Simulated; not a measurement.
## Lattice dynamics of (MgS)1(CuBr)2 [001] superlattice, started as zinc blende

Task: relax (MgS)1(CuBr)2 [001] superlattice, started as zinc blende, then find its harmonic phonons.

Program: an electronic-structure code. Level of theory: DFT LDA, scalar-relativistic, plane waves, PAW. Results are calculated unless marked as measured.

The structure was built from a prototype and need not be the compound's stable phase.

### Step 1. The structure

The structure is orthorhombic, space group Imm2 (No. 44). The conventional cell has a = 4.007 Å, b = 4.007 Å, c = 17.000 Å, α = 90.00°, β = 90.00°, γ = 90.00°. Nearest to Br lie 4 Cu at 2.45 Å. Nearest to Br lie 2 Cu at 2.45 Å and 2 Mg at 2.45 Å. Nearest to Cu lie 2 S at 2.45 Å and 2 Br at 2.45 Å. Nearest to Cu lie 4 Br at 2.45 Å. Nearest to Mg lie 2 Br at 2.45 Å and 2 S at 2.45 Å. S has 2 Cu at 2.45 Å and 2 Mg at 2.45 Å nearest. Farther neighbours and most contacts between anions are not listed.

### Step 2. Rough relaxation

A rough relaxation comes first, because large forces or stress need no tight tolerances yet.

The input, input.yaml:

```yaml
crystal:
  lattice:
    - [2.83333, 2.83333, 0.0]
    - [-2.83333, 2.83333, 0.0]
    - [2.83333, 0.0, 8.5]
  atoms:
    - { symbol: Br, position: [0.75, 0.75, 0.5] }
    - { symbol: Br, position: [0.083333, 0.416667, 0.833333] }
    - { symbol: Cu, position: [0.333333, 0.666667, 0.333333] }
    - { symbol: Cu, position: [0.666667, 0.333333, 0.666667] }
    - { symbol: Mg, position: [0.0, 0.0, 0.0] }
    - { symbol: S, position: [0.416667, 0.083333, 0.166667] }
kpoints:
  mp_grid: { grid: [6, 6, 6] }
hamiltonian:
  xc: lda
scf:
  occupations: { method: gaussian, width: 0.1 }
output:
  forces: true
  stress: true
  eigenvalues: true
relax:
  adjacent_minimum: "off"
  f_tol: 0.05
  max_steps: 80
  cell: { stress_tol: 0.5 }
```

Launch:

```sh
$ dft run input.yaml --threads 4 --pin off --max-ram 14336MiB --backend cpu --events-out ev --progress --plain --runs-dir out
```

Numbers of over 12 decimals in the logs are rounded to 6 here.

Log:

```text
[...]
- [2.810182, 2.810182, 0]
    - [-2.810312, 2.810312, 0]
    - [2.810247, -6.510642765967595e-5, 8.086670]
  atoms:
    - { symbol: Br, position: [0.750495, 0.749505, 0.499011] }
    - { symbol: Br, position: [0.086051, 0.413949, 0.827899] }
    - { symbol: Cu, position: [0.351183, 0.648817, 0.297634] }
    - { symbol: Cu, position: [0.674613, 0.325387, 0.650774] }
    - { symbol: Mg, position: [-0.018214, 0.018214, 0.036427] }
    - { symbol: S, position: [0.405872, 0.094128, 0.188256] }
[key lines of the parts left out:]
SCF converged after 7 iterations
Free energy (F): -21274.003680 eV
Fermi energy:    7.313512 eV
P = ⅓ Tr σ = 0.0243 GPa (0.243 kbar)
```

Elapsed: 50 s, on 4 threads of Arm Neoverse V2, shared host; peak memory 0.54 GiB; 3.2 min of CPU time.

Relaxation path:

```
step  energy less that of the first step (eV)  largest force component (eV/Å)  pressure (GPa)  volume (Å³)
   1                                   0.0000                          2.0781           -3.76       136.47
   2                                  -0.5523                          0.8973           -1.67       130.02
   3                                  -0.6910                          0.3373            1.69       124.23
   4                                  -0.7331                          0.1093            0.30       127.25
   5                                  -0.7345                          0.1187           -0.06       127.79
   6                                  -0.7369                          0.0135            0.02       127.73
  7*                                  -0.7348                          0.0135            0.02       127.73
```

Relaxation steps marked * repeat the geometry before them on a plane-wave basis chosen anew for their cell, so energy and pressure can jump there.

Forces are held to the 4 operations that the run works with; a distortion that breaks them can't arise in this run.

```
conventional cell, symmetrised  before   after  change
                         a (Å)   4.007   3.974  -0.8 %
                         b (Å)   4.007   3.974  -0.8 %
                         c (Å)  17.000  16.173  -4.9 %
              volume (Å³/atom)   22.75   21.29  -6.4 %
```

The atoms that moved most (Å, as changes of fractional coordinates times the final cell):

```
atom     dx     dy      dz  length
 Mg5  0.000  0.000   0.295   0.295
 Cu3  0.000  0.000  -0.289   0.289
  S6  0.000  0.000   0.175   0.175
 Cu4  0.000  0.000  -0.129   0.129
 Br2  0.000  0.000  -0.044   0.044
 Br1  0.000  0.000  -0.008   0.008
```

Final coordinates:

```xyz
6
Lattice="2.8102 2.8102 0.0000 -2.8103 2.8103 0.0000 2.8102 -0.0001 8.0867" Properties=species:S:1:pos:R:3 pbc="T T T"
Br    1.4050    4.2153    4.0353
Br    1.4051    1.4051    6.6949
Cu   -0.0001    2.8102    2.4069
Cu    2.8102    2.8102    5.2626
Mg    0.0000    0.0000    0.2946
S     1.4051    1.4051    1.5224
```

Numbers from this step:

* pressure: 0.02435 GPa
* gap on the k-mesh: 0.9320 eV
* volume per atom: 21.29 Å³
* direct gap on mesh: 0.9320 eV

In this step the volume went from 22.75 to 21.29 Å³/atom.

### Step 3. Relaxation

The cell and atoms are relaxed, since residual forces and stress would shift the frequencies.

The input, input.yaml:

```yaml
crystal:
  lattice:
    - [2.8101821445, 2.8101821445, 0.0]
    - [-2.8103123574, 2.8103123574, 0.0]
    - [2.810247251, -6.51064e-05, 8.0866702609]
  atoms:
    - { symbol: Br, position: [0.750494522, 0.749505478, 0.4990109561] }
    - { symbol: Br, position: [0.0860506824, 0.4139493176, 0.8278986351] }
    - { symbol: Cu, position: [0.3511830163, 0.6488169837, 0.2976339674] }
    - { symbol: Cu, position: [0.6746131428, 0.3253868572, 0.6507737144] }
    - { symbol: Mg, position: [-0.0182135852, 0.0182135852, 0.0364271704] }
    - { symbol: S, position: [0.4058722217, 0.0941277783, 0.1882555566] }
kpoints:
  mp_grid: { grid: [6, 6, 6] }
hamiltonian:
  xc: lda
scf:
  occupations: { method: gaussian, width: 0.02 }
output:
  forces: true
  stress: true
  eigenvalues: true
  write_density: true
  write_potential: true
  elf: true
  volumetric_format: npy
relax:
  adjacent_minimum: "off"
  f_tol: 0.005
  max_steps: 80
  cell: { stress_tol: 0.05 }
```

Log:

```text
[...]
Crystal: 6 atoms, lattice volume = 127.729 Å³
Basis set: ecut = 420 eV, 2503 PW (Γ)
Bands: 41, of which v1, the nominal top of the filled ones, is band 34 counted from 1 (33 counted from 0)
Symmetry: 4 space group operations
[...]
k-points: 46 of 216 (time reversal used)
[...]
SCF iter   1: F=—  HF=-21274.030594 eV  |F-HF|=—  |Δ(HF+E_count)|=         —  Δρ=1.19e-2  dr2=9.67e-2  ethr=1.77e-3  ⟨swp⟩=7.5  Hψ=8396  notcnv=0  defer=1
[...]
SCF iter   9: F=-21274.003680 eV  HF=-21274.003680 eV  |F-HF|=3.60e-9  |Δ(HF+E_count)|=   3.25e-9  Δρ=3.31e-6  dr2=1.58e-8  ethr=1.47e-10  ⟨swp⟩=13.6  Hψ=15142  notcnv=0
SCF 1 converged in 9 iterations: F = -21274.003680 eV  dr2 = 1.58e-8
[...]
relax step   1: F+E_penalty+E_count = -21274.00368002 eV  Δ(F+E_penalty+E_count) = +0.000e0 eV  max|allowed force component| = 1.351e-2 eV/Å  Δτ_max = 0.0000 Å  P = +0.024 GPa  Ω = 127.729 Å³  (9 SCF iters, dr2 threshold 1.00e-7 eV, accepted)
Crystal: 6 atoms, lattice volume = 127.761 Å³
[...]
SCF iter   6: F=-21274.003733 eV  HF=-21274.003733 eV  |F-HF|=2.93e-9  |Δ(HF+E_count)|=   1.94e-8  Δρ=2.02e-6  dr2=5.96e-9  ethr=5.10e-11  ⟨swp⟩=7.0  Hψ=12461  notcnv=0
SCF 2 converged in 6 iterations: F = -21274.003733 eV  dr2 = 5.96e-9
relax step   2: F+E_penalty+E_count = -21274.00373293 eV  Δ(F+E_penalty+E_count) = -5.291e-5 eV  max|allowed force component| = 5.767e-3 eV/Å  Δτ_max = 0.0006 Å  P = +0.010 GPa  Ω = 127.761 Å³  energy of the carried Pulay correction = -8.081e-6 eV  (6 SCF iters, dr2 threshold 3.47e-8 eV, accepted)
Crystal: 6 atoms, lattice volume = 127.791 Å³
[...]
SCF iter   6: F=-21274.003755 eV  HF=-21274.003755 eV  |F-HF|=5.39e-9  |Δ(HF+E_count)|=  9.09e-10  Δρ=2.29e-6  dr2=4.36e-9  ethr=1.24e-11  ⟨swp⟩=8.1  Hψ=11336  notcnv=0
SCF 3 converged in 6 iterations: F = -21274.003755 eV  dr2 = 4.36e-9
relax step   3: F+E_penalty+E_count = -21274.00375498 eV  Δ(F+E_penalty+E_count) = -2.205e-5 eV  max|allowed force component| = 2.179e-3 eV/Å  Δτ_max = 0.0006 Å  P = -0.001 GPa  Ω = 127.791 Å³  energy of the carried Pulay correction = -1.577e-5 eV  (6 SCF iters, dr2 threshold 8.45e-9 eV, accepted)
[...]
SCF iter   1: F=—  HF=-21274.003773 eV  |F-HF|=—  |Δ(HF+E_count)|=         —  Δρ=3.46e-6  dr2=6.89e-9  ethr=2.57e-7  ⟨swp⟩=4.0  Hψ=13936  notcnv=0
eigensolver tolerance schedule: the retry pair's looser diagonalisation over-reported the residual by 25301.51 of it (diagonalisation noise at an unbounded share of the residual, at the tolerance the schedule requests for it); recorded, not acted on — ethr = c·dr2/N_el stays at c = 1.0e-1
[...]
SCF iter   2: F=—  HF=-21274.003768 eV  |F-HF|=—  |Δ(HF+E_count)|=   5.04e-6  Δρ=3.46e-6  dr2=8.19e-9  ethr=1.01e-11  ⟨swp⟩=4.0  Hψ=5513  notcnv=0
[...]
SCF iter   6: F=-21274.003768 eV  HF=-21274.003768 eV  |F-HF|=1.09e-11  |Δ(HF+E_count)|=  1.46e-11  Δρ=9.35e-8  dr2=1.13e-11  ethr=1.00e-12  ⟨swp⟩=6.6  Hψ=8872  notcnv=0
SCF 4 converged in 6 iterations: F = -21274.003768 eV  dr2 = 1.13e-11
relax step   4: F+E_penalty+E_count = -21274.00376806 eV  Δ(F+E_penalty+E_count) = -1.308e-5 eV  max|allowed force component| = 2.197e-3 eV/Å  Δτ_max = 0.0000 Å  P = -0.001 GPa  Ω = 127.791 Å³  stress off target by 6.92e-3 GPa  SCF on the basis re-selected at this cell (its energy is not comparable with the rows above)  (6 SCF iters)
basis re-selected at this cell: Δ(F+E_penalty+E_count) = -1.308e-5 eV, ΔP = -0.000 GPa vs the last step (what re-selecting the basis moved, of the pressure what is left beyond the Pulay correction that the steps carried, after the strain that the cell walked since its last selection, with what the two solves' SCF thresholds leave and, on support functions, any second-order correction that the steps lacked; it is no m [...]
SCF converged after 6 iterations
Free energy (F): -21274.003768 eV
[...]
Internal energy: -21274.003768 eV  (E = F + TS)
E sigma→0 (E₀):  -21274.003768 eV
Fermi energy:    7.307800 eV
[...]
--- Forces (eV/Å), atoms counted from 1 ---
  atom   1  Br    -0.00000000    -0.00000000    -0.00029694
  atom   2  Br     0.00000000     0.00000000     0.00038744
  atom   3  Cu    -0.00000000    -0.00000000    -0.00210516
  atom   4  Cu     0.00000000     0.00000000     0.00039441
  atom   5  Mg    -0.00000000    -0.00000000    -0.00058085
  atom   6  S      0.00000000     0.00000000     0.00219652
  max |Σ_I F_I| component: 4.58e-6 eV/Å
--- Stress (GPa, compression-positive) ---
        0.001471      -0.004776      -0.000000
       -0.004776       0.001471      -0.000000
       -0.000000      -0.000000      -0.006924
  P = ⅓ Tr σ = -0.0013 GPa (-0.013 kbar)
--- Band table (eV; the first three rows and the last of 46) ---
  k-point 0: bands = [... 30 lower, 5.8790, 6.4114, 6.5785, 6.8410, 7.7746, 9.5352, 10.1341, 10.5227, ... 3 higher]
  k-point 1: bands = [... 30 lower, 5.8940, 6.3894, 6.4597, 6.8191, 8.0481, 9.4119, 10.1975, 10.5029, ... 3 higher]
  k-point 2: bands = [... 30 lower, 5.9263, 6.2974, 6.3422, 6.7732, 8.6301, 9.2564, 10.0138, 10.4582, ... 3 higher]
  k-point 45: bands = [... 30 lower, 5.1955, 5.2299, 5.6235, 5.6890, 9.0414, 10.0549, 10.6899, 11.1208, ... 3 higher]
--- Relaxed structure (3 steps of the walk, 3 accepted, 1 SCFs on fresh bases) ---
[...]
cell:  # Å, volume = 127.7909 Å³
    - [2.815953, 2.815953, -1.7411002871425842e-11]
    - [-2.809884, 2.809884, -2.236631674769547e-19]
    - [2.812918, 0.0030347, 8.075254]
  atoms:
    - { symbol: Br, position: [0.750485, 0.749515, 0.499029] }
    - { symbol: Br, position: [0.086085, 0.413915, 0.827829] }
    - { symbol: Cu, position: [0.351195, 0.648805, 0.297610] }
    - { symbol: Cu, position: [0.674537, 0.325463, 0.650925] }
    - { symbol: Mg, position: [-0.018236, 0.018236, 0.036472] }
    - { symbol: S, position: [0.405933, 0.094067, 0.188135] }
```

It took 26 s on 4 threads; peak memory 0.54 GiB; 1.7 min of CPU time.

Relaxation path:

```
step  energy less that of the first step (eV)  largest force component (eV/Å)  pressure (GPa)  volume (Å³)
   1                                   0.0000                          0.0135            0.02       127.73
   2                                  -0.0001                          0.0058            0.01       127.76
   3                                  -0.0001                          0.0022            0.00       127.79
  4*                                  -0.0001                          0.0022            0.00       127.79
```

Relaxation steps marked * repeat the geometry before them on a plane-wave basis chosen anew for their cell, so energy and pressure can jump there.

The run keeps the 4 symmetry operations that it works with, so distortions that break them were not tested.

```
conventional cell, symmetrised  before   after  change
                         a (Å)   3.974   3.974  -0.0 %
                         b (Å)   3.974   3.982  +0.2 %
                         c (Å)  16.173  16.151  -0.1 %
              volume (Å³/atom)   21.29   21.30  +0.0 %
```

The relaxed structure:

```xyz
6
Lattice="2.8160 2.8160 0.0000 -2.8099 2.8099 0.0000 2.8129 0.0030 8.0753" Properties=species:S:1:pos:R:3 pbc="T T T"
Br    1.4110    4.2209    4.0298
Br    1.4080    1.4080    6.6849
Cu    0.0030    2.8129    2.4033
Cu    2.8160    2.8160    5.2564
Mg    0.0000    0.0000    0.2945
S     1.4080    1.4080    1.5192
```

Numbers from this step:

| Property | Result |
| --- | --- |
| pressure | -0.001327 GPa |
| gap on the k-mesh | 0.9336 eV |
| volume per atom | 21.30 Å³ |
| direct gap on mesh | 0.9336 eV |

Valence density in the ac plane of the cell as run, not the conventional one, at fractional y = 0.018, with atoms of Mg within 0.2 Å of it. It is the smooth field of the valence electrons, not physical close to the nuclei.

Ten steps, logarithmic in the rise over the least value, from '0' (0 e/Å³) to '9' (19 e/Å³), each cell a mean:
```
54100000000014
11000000000000
00000000000000
00000000000000
00000000000000
00000000000000
00000000000000
00000000111100
00000001122110
00000001222211
00000001223221
00000001122221
00000000112211
00000000011110
00000000000000
00011110000000
00122221100000
01233333210000
01234343321000
01234334321100
11233434332112
64223333322257
97311222211379
98411111111269
```
Columns run along a (4.0 Å), rows up along c (8.6 Å). Atoms in or near the plane, at fractional coordinates: Mg at (0.98, 0.04).

ELF in the ac plane of the cell as run, not the conventional one, at fractional y = 0.018, with atoms of Mg within 0.2 Å of it. It is the smooth field of the valence electrons, not physical close to the nuclei.

Values, 24 rows by 14 columns, each cell a mean:
```
0.34 0.30 0.12 0.04 0.11 0.26 0.33 0.36 0.34 0.27 0.13 0.04 0.11 0.27
0.07 0.06 0.05 0.05 0.06 0.08 0.09 0.10 0.09 0.08 0.07 0.06 0.05 0.05
0.18 0.19 0.17 0.14 0.09 0.05 0.03 0.02 0.02 0.03 0.04 0.07 0.12 0.16
0.31 0.33 0.30 0.23 0.14 0.06 0.03 0.02 0.02 0.02 0.03 0.07 0.15 0.23
0.33 0.37 0.36 0.28 0.17 0.08 0.05 0.04 0.04 0.04 0.04 0.06 0.13 0.22
0.25 0.32 0.32 0.26 0.16 0.08 0.06 0.08 0.09 0.09 0.08 0.07 0.08 0.14
0.13 0.18 0.20 0.16 0.10 0.07 0.08 0.12 0.15 0.15 0.14 0.11 0.08 0.08
0.06 0.07 0.08 0.07 0.06 0.07 0.12 0.18 0.21 0.21 0.21 0.19 0.14 0.09
0.08 0.04 0.03 0.03 0.04 0.09 0.17 0.27 0.31 0.32 0.32 0.30 0.25 0.17
0.17 0.07 0.02 0.02 0.04 0.13 0.25 0.40 0.47 0.50 0.50 0.48 0.43 0.33
0.29 0.13 0.04 0.02 0.04 0.13 0.29 0.49 0.60 0.66 0.68 0.66 0.60 0.49
0.35 0.17 0.06 0.03 0.04 0.10 0.23 0.46 0.60 0.69 0.73 0.72 0.66 0.55
0.30 0.15 0.07 0.05 0.05 0.07 0.13 0.30 0.46 0.60 0.66 0.66 0.61 0.50
0.17 0.10 0.08 0.09 0.10 0.09 0.08 0.12 0.22 0.36 0.46 0.48 0.43 0.33
0.07 0.08 0.12 0.17 0.20 0.18 0.14 0.09 0.07 0.10 0.16 0.19 0.17 0.12
0.07 0.14 0.27 0.38 0.43 0.43 0.38 0.26 0.14 0.06 0.04 0.04 0.04 0.04
0.14 0.31 0.53 0.66 0.73 0.75 0.71 0.59 0.43 0.22 0.08 0.03 0.02 0.04
0.27 0.51 0.71 0.80 0.84 0.84 0.83 0.80 0.71 0.52 0.28 0.10 0.04 0.07
0.37 0.64 0.79 0.82 0.73 0.57 0.60 0.77 0.82 0.74 0.55 0.26 0.08 0.10
0.28 0.64 0.83 0.86 0.70 0.32 0.25 0.64 0.84 0.85 0.73 0.36 0.08 0.07
0.11 0.26 0.70 0.88 0.86 0.69 0.58 0.76 0.88 0.87 0.65 0.19 0.09 0.12
0.34 0.21 0.28 0.71 0.88 0.86 0.84 0.86 0.88 0.84 0.43 0.15 0.31 0.37
0.30 0.38 0.18 0.30 0.72 0.83 0.82 0.82 0.83 0.73 0.27 0.18 0.39 0.30
0.31 0.41 0.24 0.08 0.37 0.65 0.68 0.68 0.68 0.56 0.20 0.11 0.36 0.36
```
Columns run along a (4.0 Å), rows up along c (8.6 Å). Atoms in or near the plane, at fractional coordinates: Mg at (0.98, 0.04).

Electrostatic potential energy in the ac plane of the cell as run, not the conventional one, at fractional y = 0.018, with atoms of Mg within 0.2 Å of it. With pseudopotentials it is smooth inside the atoms' cores, unlike the true potential.

Values in eV, 24 rows by 14 columns, each cell a mean:
```
-26 -22  -8   1   6   9  10  10  10   9   6   2  -7 -20
 -3  -2   1   4   7   9  10  10  10  10   8   6   3   0
  5   5   6   7   8   9  10  10  10  10  10   9   7   6
  8   8   8   9   9  10  10  11  11  10  10  10   9   9
  9   9   9   9  10  10  10  11  11  11  11  10  10  10
 10   9   9  10  10  10  10  10  10  10  10  10  10  10
 10  10  10  10  10  10  10  10  10   9  10  10  10  10
 11  11  11  11  11  10  10   9   8   8   8   9  10  10
 11  11  11  11  11  10  10   8   7   6   6   7   9  10
 10  11  11  11  11  11  10   8   5   3   3   4   7   9
 10  11  11  11  11  11  10   8   5   2   1   2   5   8
 10  11  11  11  11  11  11   9   7   4   2   3   5   8
 10  11  11  11  11  11  11  10   9   7   5   5   7   8
 11  11  11  11  11  11  11  11  10   9   9   8   9  10
 11  11  11  10  10  10  11  11  11  11  11  10  11  11
 11  11  10  10   9   9  10  10  11  11  11  11  11  11
 11  10   9   7   4   3   5   8  10  11  11  11  11  11
 10   9   6  -1 -12 -17 -13  -2   5   9  10  11  11  11
  9   8   3 -11 -28 -31 -31 -23  -6   6   9   9   9   9
  6   6   3 -11 -29 -30 -29 -31 -17   2   6   6   5   5
 -4   1   3  -2 -17 -29 -31 -28 -14   1   4   1  -5  -7
-28 -16  -2   3   0  -7 -12  -9  -2   3   2  -8 -25 -30
-34 -32 -12   2   6   6   6   6   6   6   2 -12 -34 -34
-34 -34 -17   0   6   9   9  10   9   7   4  -6 -28 -34
```
Columns run along a (4.0 Å; values clipped at the 3rd and 97th percentile), rows up along c (8.6 Å). Atoms in or near the plane, at fractional coordinates: Mg at (0.98, 0.04).

In this step the volume went from 21.29 to 21.30 Å³/atom.

### Step 4. Tight relaxation

Phonons need a cell at rest on their own settings, so the relaxation is repeated with tight tolerances on forces and stress on the k mesh and occupations of the first response run.

The input, input.yaml:

```yaml
crystal:
  lattice:
    - [2.8159530033, 2.8159530033, 0.0]
    - [-2.8098835965, 2.8098835965, 0.0]
    - [2.8129182999, 0.0030347035, 8.0752535562]
  atoms:
    - { symbol: Br, position: [0.7504854246, 0.7495145754, 0.4990291507] }
    - { symbol: Br, position: [0.0860853594, 0.4139146406, 0.8278292812] }
    - { symbol: Cu, position: [0.3511952084, 0.6488047916, 0.2976095833] }
    - { symbol: Cu, position: [0.6745373389, 0.3254626611, 0.6509253222] }
    - { symbol: Mg, position: [-0.0182359013, 0.0182359013, 0.0364718025] }
    - { symbol: S, position: [0.40593257, 0.09406743, 0.18813486] }
kpoints:
  mp_grid: { grid: [8, 8, 8] }
hamiltonian:
  xc: lda
scf:
  occupations: { method: fixed }
output:
  forces: true
  stress: true
  eigenvalues: true
relax:
  adjacent_minimum: "off"
  f_tol: 0.001
  max_steps: 60
  cell: { stress_tol: 0.01 }
```

Log:

```text
[...]
Crystal: 6 atoms, lattice volume = 127.791 Å³
Basis set: ecut = 420 eV, 2503 PW (Γ)
Bands: 41, of which v1, the nominal top of the filled ones, is band 34 counted from 1 (33 counted from 0)
Symmetry: 4 space group operations
[...]
k-points: 95 of 512 (time reversal used)
[...]
- [-2.809728, 2.809728, -1.739716146160757e-11]
    - [2.812634, 0.00290579, 8.076477]
  atoms:
    - { symbol: Br, position: [0.750482, 0.749518, 0.499037] }
    - { symbol: Br, position: [0.086083, 0.413917, 0.827835] }
    - { symbol: Cu, position: [0.351214, 0.648786, 0.297572] }
    - { symbol: Cu, position: [0.674530, 0.325470, 0.650940] }
    - { symbol: Mg, position: [-0.018226, 0.018226, 0.036452] }
    - { symbol: S, position: [0.405918, 0.094082, 0.188165] }
[key lines of the parts left out:]
SCF converged after 7 iterations
Free energy (F): -21274.005530 eV
Fermi energy:    6.840510 eV
P = ⅓ Tr σ = 0.0003 GPa (0.003 kbar)
```

Elapsed: 54 s, on 4 threads; peak memory 0.67 GiB.

Little changed from the start: no atom moved by 0.005 Å and no cell edge by 0.1 %.

Numbers from this step:

* pressure: 3.45e-4 GPa
* gap on the k-mesh: 0.9345 eV
* direct gap on mesh: 0.9345 eV

The largest force component left is 0.24 meV/Å and the pressure is 0.000 GPa, within the tolerances set. The cell now holds 21.30 Å³/atom.

(Continued in part 2 of 2.)

[Logs are printed without paths, hosts, clocks, repeated set-up lines and the standing remarks that a program may print on its own settings, such as how far it seeks lower states.]

[Hosts, paths, dates, database ids (printed as entryN), source tags and the programs' standing remarks are cut or masked in the printed files.]
